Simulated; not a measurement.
A set of related cells and their band gap.

Cell A: SrTiO3 (cubic perovskite, Pm-3m), 5 atoms in the cell, a perfect crystal on lattice vectors that match the other cells'; spin state with PBE: run without spin, k-point mesh 8×8×8 on the run's own vectors.

Cell B: a slab of SrTiO3 (cubic perovskite, Pm-3m) cut along (100), 10 atoms, square cell of 3.94 Å (15.5 Å²), symmetry P4mm, 5.9 Å thick under 16 Å of vacuum, in-plane vectors held at the crystal's; planes from bottom to top: (SrO | TiO2) × 2, its two faces unlike (dipole correction applied); all atoms within 0.5 Å of the crystal's sites, in a cell too small to show a reconstruction; spin state with PBE: run without spin, k-point mesh 8×8×1.
```xyz
10
Lattice="3.9364 0.0000 0.0000 0.0000 3.9364 0.0000 0.0000 0.0000 21.9046" Properties=species:S:1:pos:R:3 pbc="T T T"
Sr     0.0000     0.0000     8.2220
O      1.9682     1.9682     7.9691
Ti     1.9682     1.9682     9.8581
O      1.9682     0.0000     9.9238
O      0.0000     1.9682     9.9238
Sr     0.0000     0.0000    12.1338
O      1.9682     1.9682    11.9355
Ti     1.9682     1.9682    13.7720
O      1.9682     0.0000    13.8767
O      0.0000     1.9682    13.8767
```

Plane-wave PAW calculations with the program, its default PAW set, cutoff 420 eV, 500 eV for r2SCAN. The structures are at rest with PBE, within the held lattices; other levels are single points on them. HSE06 runs on coarser k-point meshes, which give the PBE gaps of the finer ones within 0.03 eV. Neutral cells; Fermi-Dirac smearing of at most 0.05 eV in the solids, energies taken to zero width. The lattices are those relaxed with PBE, so at other levels the solids can be strained, which adds to the spread. No structure search was made; lower ones may exist. Values are for these cell sizes. The runs are scalar-relativistic, without spin-orbit coupling. A dispersion term ran beside these levels; it doesn't touch the electrons. Gaps are highest filled to lowest empty Kohn-Sham level on the run's k-point mesh, states of defects and surfaces included; edges off the mesh make the true gap smaller, and under 0.08 eV counts as none.

Q: Give the band gap (eV) at the level PBE, cell by cell.

A: 
```csv
system,PBE
A,1.84
B,0.90
```

With PBE the value of A exceeds that of B by 0.94 eV.

Q: And at the other levels?

A: 
| system | r2SCAN | HSE06 |
|---|---|---|
| A | 2.21 | 3.26 |
| B | 1.24 | 2.38 |

With r2SCAN the value of A exceeds that of B by 0.97 eV. With HSE06 the value of A exceeds that of B by 0.88 eV.
